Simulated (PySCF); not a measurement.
## Exercise with solution: oscillator strength and radiative lifetime

C3H3BO3, SMILES C=C1OB(O)C1=O.

Coordinates come from a PBE0-D3(BJ)/def2-SVP optimisation. The structure was generated by enumeration, and PubChem lists no compound with its InChIKey, so it may never have been made. Other conformers were not sampled.

PySCF with TDA-PBE/def2-SVPD puts the first singlet state with f over 0.02 at 3.88 eV (vertical), with the transition dipole (-0.332, 0.447, 0.000) in atomic units.

**Question.** Find the oscillator strength, the wavelength and the radiative lifetime that this transition would have in vacuum if emission retraced absorption.

**Answer.** 
|μ|² = 0.3100 au, so |μ| = 1.42 D. ΔE = 3.88/27.211 = 0.1426 hartree. f = (2/3) ΔE |μ|² = 0.029 (the program prints 0.029).
λ = 1239.84/3.88 = 320 nm; ν = 31294 cm⁻¹.
Einstein's coefficient A = 0.6670 ν² f s⁻¹ (ν in cm⁻¹) = 1.9e7 s⁻¹, so τ = 1/A = 52 ns. This state is S2; the lower singlet has f = 0.001. The figure is the radiative limit of this one transition; relaxation, internal conversion, crossing to triplets and a medium change what is measured.
